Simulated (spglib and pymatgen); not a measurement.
Eu(AlZn)2: a form to analyse

An unreduced description of a crystal follows.

```yaml
crystal:
  lattice:
    - [2.58573, 3.55458, -4.50068]
    - [1.81659, -8.09896, -2.42182]
    - [-4.29086, 2.38633, 3.32793]
  atoms:
    - { symbol: Al, position: [0.27134, 0.30435, 0.12090] }
    - { symbol: Al, position: [0.27134, 0.30435, 0.62090] }
    - { symbol: Eu, position: [0.27134, 0.80435, 0.87090] }
    - { symbol: Zn, position: [0.04692, 0.80435, 0.25869] }
    - { symbol: Zn, position: [0.49576, 0.80435, 0.48311] }
```

Problem. What is the symmetry of this crystal? Give space group, standard cell and sites.

Solution. Tetragonal, point group 4/mmm, Pearson symbol tI10; the primitive cell holds 5 atoms. Sites, in one of the equivalent choices of origin:

Space group I4/mmm (No. 139); a = b = 4.1941 Å, c = 11.0963 Å, α = β = γ = 90.00°

```
atom  site  symmetry       x       y       z
----  ----  --------  ------  ------  ------
Eu      2a     4/mmm  0.0000  0.0000  0.0000
Al      4d      -4m2  0.0000  0.5000  0.2500
Zn      4e       4mm  0.0000  0.0000  0.3878
```

The structure is the DFT-relaxed one (GGA, GGA+U or r2SCAN) of Materials Project entry mp-1225559. By spglib and pymatgen, symprec 0.01 Å.
